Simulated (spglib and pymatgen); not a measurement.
## SrCaTbBiO6: a form to analyse

Space group P-1 (No. 2); a = 5.871 Å, b = 6.039 Å, c = 8.417 Å, α = 89.98°, β = 89.83°, γ = 89.87°

```
atom  site  symmetry       x       y       z
----  ----  --------  ------  ------  ------
Sr      2i         1  0.5114  0.5506  0.2500
Ca      2i         1  0.9862  0.0488  0.2485
Tb      1d        -1  0.5000  0.0000  0.0000
Tb      1g        -1  0.0000  0.5000  0.5000
Bi      1c        -1  0.0000  0.5000  0.0000
Bi      1f        -1  0.5000  0.0000  0.5000
O       2i         1  0.1854  0.2039  0.9370
O       2i         1  0.6902  0.2925  0.4457
O       2i         1  0.7051  0.3040  0.0505
O       2i         1  0.2038  0.1915  0.5638
O       2i         1  0.6199  0.0337  0.7414
O       2i         1  0.0980  0.4412  0.2421
```

Task: Compute the powder pattern for Cu Kα radiation (λ = 1.54184 Å).

Result: Simulated powder pattern, Cu Kα, λ = 1.54184 Å (kinematic, ideal powder, no thermal factors, no anomalous dispersion; the 30 strongest lines at most, above 1 %, up to 2θ = 90°):

```json
[
 {"2θ (°)": "21.08", "d (Å)": "4.214", "I/Imax (%)": "73", "hkl": "(110)"},
 {"2θ (°)": "21.11", "d (Å)": "4.209", "I/Imax (%)": "68", "hkl": "(002)"},
 {"2θ (°)": "21.13", "d (Å)": "4.205", "I/Imax (%)": "71", "hkl": "(1 -1 0)"},
 {"2θ (°)": "29.59", "d (Å)": "3.019", "I/Imax (%)": "95", "hkl": "(020)"},
 {"2θ (°)": "29.97", "d (Å)": "2.982", "I/Imax (%)": "96", "hkl": "(112)"},
 {"2θ (°)": "30.01", "d (Å)": "2.977", "I/Imax (%)": "100", "hkl": "(1 -1 2)"},
 {"2θ (°)": "30.04", "d (Å)": "2.974", "I/Imax (%)": "96", "hkl": "(1 1 -2)"},
 {"2θ (°)": "30.07", "d (Å)": "2.972", "I/Imax (%)": "100", "hkl": "(-1 1 2)"},
 {"2θ (°)": "30.45", "d (Å)": "2.935", "I/Imax (%)": "90", "hkl": "(200)"},
 {"2θ (°)": "42.92", "d (Å)": "2.107", "I/Imax (%)": "47", "hkl": "(220)"},
 {"2θ (°)": "42.98", "d (Å)": "2.104", "I/Imax (%)": "50", "hkl": "(004)"},
 {"2θ (°)": "43.03", "d (Å)": "2.102", "I/Imax (%)": "47", "hkl": "(2 -2 0)"},
 {"2θ (°)": "47.73", "d (Å)": "1.906", "I/Imax (%)": "14", "hkl": "(130)"},
 {"2θ (°)": "52.70", "d (Å)": "1.737", "I/Imax (%)": "19", "hkl": "(132)"},
 {"2θ (°)": "52.76", "d (Å)": "1.735", "I/Imax (%)": "19", "hkl": "(1 3 -2)"},
 {"2θ (°)": "52.79", "d (Å)": "1.734", "I/Imax (%)": "18", "hkl": "(1 -3 2)"},
 {"2θ (°)": "52.81", "d (Å)": "1.733", "I/Imax (%)": "19", "hkl": "(-1 3 2)"},
 {"2θ (°)": "53.03", "d (Å)": "1.727", "I/Imax (%)": "23", "hkl": "(024)"},
 {"2θ (°)": "53.06", "d (Å)": "1.726", "I/Imax (%)": "23", "hkl": "(0 -2 4)"},
 {"2θ (°)": "53.51", "d (Å)": "1.713", "I/Imax (%)": "24", "hkl": "(204)"},
 {"2θ (°)": "53.67", "d (Å)": "1.708", "I/Imax (%)": "22", "hkl": "(-2 0 4)"},
 {"2θ (°)": "53.75", "d (Å)": "1.705", "I/Imax (%)": "23", "hkl": "(312)"},
 {"2θ (°)": "53.82", "d (Å)": "1.703", "I/Imax (%)": "23", "hkl": "(3 -1 2)"},
 {"2θ (°)": "53.88", "d (Å)": "1.702", "I/Imax (%)": "24", "hkl": "(3 1 -2)"},
 {"2θ (°)": "53.94", "d (Å)": "1.700", "I/Imax (%)": "24", "hkl": "(-3 1 2)"},
 {"2θ (°)": "62.28", "d (Å)": "1.491", "I/Imax (%)": "14", "hkl": "(224)"},
 {"2θ (°)": "62.45", "d (Å)": "1.487", "I/Imax (%)": "13", "hkl": "(2 2 -4)"},
 {"2θ (°)": "62.51", "d (Å)": "1.486", "I/Imax (%)": "14", "hkl": "(-2 2 4)+(0 -4 1)"},
 {"2θ (°)": "70.76", "d (Å)": "1.332", "I/Imax (%)": "16", "hkl": "(1 -1 6)+(3 3 -2)"},
 {"2θ (°)": "70.85", "d (Å)": "1.330", "I/Imax (%)": "18", "hkl": "(-1 1 6)+(1 1 -6)"}
]
```

Structure: Materials Project mp-1520398, relaxed with DFT. Analysis: spglib and pymatgen, 0.01 Å.
